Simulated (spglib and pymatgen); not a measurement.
Space group Cmcm (No. 63); a = 2.9048 Å, b = 9.3533 Å, c = 7.3049 Å, α = 90.00°, β = 90.00°, γ = 90.00°

```csv
atom,site,symmetry,x,y,z
Re,8f,m..,0.0000,0.1337,0.5648
Re,4c,m2m,0.0000,0.5761,0.2500
B,4c,m2m,0.0000,0.2548,0.2500
```

Problem. Which reflections appear in the electron diffraction pattern down [110]?

Solution. one of each Friedel pair, out to 0.77 1/Å (kinematic intensities, thin crystal, no double diffraction; above 0.5 % of the strongest):

```
hkl      g (1/Å)  d (Å)  I (%)
-------  -------  -----  -----
002        0.274  3.652    1.4
1 -1 0     0.360  2.774    8.3
1 -1 1     0.386  2.593     28
1 -1 -1    0.386  2.593     28
1 -1 2     0.453  2.209    100
1 -1 -2    0.453  2.209    100
1 -1 3     0.546  1.830     27
1 -1 -3    0.546  1.830     27
004        0.548  1.826     25
1 -1 4     0.656  1.525     15
1 -1 -4    0.656  1.525     15
2 -2 0     0.721  1.387    0.6
2 -2 2     0.771  1.297    4.0
2 -2 -2    0.771  1.297    4.0
1 -1 5     0.774  1.293     31
1 -1 -5    0.774  1.293     31
```

Coordinates from mp-15671 of the Materials Project (computed, not measured). By spglib and pymatgen, symprec 0.01 Å.
